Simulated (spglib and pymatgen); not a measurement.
Data:

```
Li2ScP2HO8
1.0
    4.91303     0.00000     0.00000
    0.00000     8.30120     0.00000
   -1.87587     0.00000     7.52934
Li Sc H P O
4 2 2 4 16
Cartesian
  0.09128   5.25715   6.83137
  2.94588   1.10655   0.69797
  3.42511   7.17722   3.10886
 -0.38795   3.02662   4.42048
  3.21019   4.15392   1.93052
 -0.17302   0.00332   5.59882
  0.58993   8.13103   1.76939
  2.44724   3.98043   5.75995
  4.29968   7.00123   0.11520
 -1.26251   2.85063   7.41414
  0.91539   5.39744   3.95742
  2.12178   1.24684   3.57192
 -1.17422   6.82857   6.86450
  4.21138   2.67797   0.66484
  2.20439   5.60912   3.11414
  0.83278   1.45852   4.41520
 -0.34392   7.74004   1.50662
  3.38108   3.58944   6.02272
  1.18156   4.64950   5.28108
  1.85560   0.49890   2.24826
  3.61808   5.67221   0.48263
 -0.58092   1.52161   7.04671
  0.23582   6.76465   4.25558
  2.80135   2.61405   3.27376
  1.44236   7.91602   6.88859
  1.59481   3.76542   0.64075
 -0.07248   4.52415   3.12468
  3.10965   0.37355   4.40466
```

Task: Determine the space group and list the independent atoms.

Result: Monoclinic, point group 2, Pearson symbol mP28; the primitive cell holds 28 atoms. Sites, in one of the equivalent choices of origin:

Space group P2₁ (No. 4); a = 4.913 Å, b = 8.301 Å, c = 7.759 Å, α = γ = 90.00°, β = 103.99°

```json
[
 {"atom": "Li", "site": "2a", "symmetry": "1", "x": "0.6350", "y": "0.1333", "z": "0.0927"},
 {"atom": "Li", "site": "2a", "symmetry": "1", "x": "0.1452", "y": "0.3646", "z": "0.5871"},
 {"atom": "Sc", "site": "2a", "symmetry": "1", "x": "0.2487", "y": "0.0004", "z": "0.7436"},
 {"atom": "H", "site": "2a", "symmetry": "1", "x": "0.2098", "y": "0.9795", "z": "0.2350"},
 {"atom": "P", "site": "2a", "symmetry": "1", "x": "0.1190", "y": "0.3434", "z": "0.9847"},
 {"atom": "P", "site": "2a", "symmetry": "1", "x": "0.6130", "y": "0.1502", "z": "0.4744"},
 {"atom": "O", "site": "2a", "symmetry": "1", "x": "0.8909", "y": "0.3226", "z": "0.0883"},
 {"atom": "O", "site": "2a", "symmetry": "1", "x": "0.3934", "y": "0.1757", "z": "0.5864"},
 {"atom": "O", "site": "2a", "symmetry": "1", "x": "0.0064", "y": "0.9324", "z": "0.2001"},
 {"atom": "O", "site": "2a", "symmetry": "1", "x": "0.4917", "y": "0.0601", "z": "0.2986"},
 {"atom": "O", "site": "2a", "symmetry": "1", "x": "0.2391", "y": "0.1833", "z": "0.9359"},
 {"atom": "O", "site": "2a", "symmetry": "1", "x": "0.7362", "y": "0.3149", "z": "0.4348"},
 {"atom": "O", "site": "2a", "symmetry": "1", "x": "0.3571", "y": "0.4536", "z": "0.0851"},
 {"atom": "O", "site": "2a", "symmetry": "1", "x": "0.1437", "y": "0.5450", "z": "0.4150"}
]
```

The structure is the DFT-relaxed one (GGA, GGA+U or r2SCAN) of Materials Project entry mp-1222849. (spglib and pymatgen; tolerance 0.01 Å.)
